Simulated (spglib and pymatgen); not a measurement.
```cif
data_Eu4Pr8Se16
_chemical_formula_sum 'Pr8 Eu4 Se16'
_space_group_name_H-M_alt 'I-42d'
_space_group_IT_number 122
_space_group_name_Hall 'I -4 2bw'
_cell_length_a 9.04244
_cell_length_b 9.04244
_cell_length_c 9.03237
_cell_angle_alpha 90.000
_cell_angle_beta 90.000
_cell_angle_gamma 90.000
loop_
_atom_site_label
_atom_site_type_symbol
_atom_site_symmetry_multiplicity
_atom_site_Wyckoff_symbol
_atom_site_fract_x
_atom_site_fract_y
_atom_site_fract_z
_atom_site_occupancy
Pr1 Pr 8 d 0.37299 0.25000 0.12500 1
Eu1 Eu 4 a 0.00000 0.00000 0.00000 1
Se1 Se 16 e 0.07490 0.17506 0.30466 1
```

Problem. Compute the powder pattern for Cu Kα radiation (λ = 1.54184 Å).

Solution. Simulated powder pattern, Cu Kα, λ = 1.54184 Å (kinematic, ideal powder, no thermal factors, no anomalous dispersion; the 30 strongest lines at most, above 1 %, up to 2θ = 90°):

```
2θ (°)  I/Imax (%)          hkl
------  ----------  -----------
24.11           28        (211)
24.13           13        (112)
31.28          100  (301)+(310)
31.31           51        (103)
37.21           33        (321)
37.22           35        (312)
37.23           30        (213)
44.83           12        (420)
44.84           11        (402)
44.87           13        (204)
47.15          7.8        (332)
47.16           17        (323)
49.38           10        (422)
49.41          6.2        (224)
51.54           10  (431)+(510)
51.56          8.6        (413)
51.57          9.5        (314)
63.41           14        (611)
63.42          8.4        (532)
63.43          8.2        (523)
63.46          8.1        (325)
63.49          7.3        (116)
65.27          5.5        (602)
67.08          6.8        (541)
67.11          6.6        (514)
67.13          7.7        (415)
72.44          9.4        (444)
77.59           13  (721)+(712)
77.60          5.0        (633)
77.68          6.0        (217)
```

Coordinates from mp-1173369 of the Materials Project (computed, not measured). By spglib and pymatgen, symprec 0.01 Å.
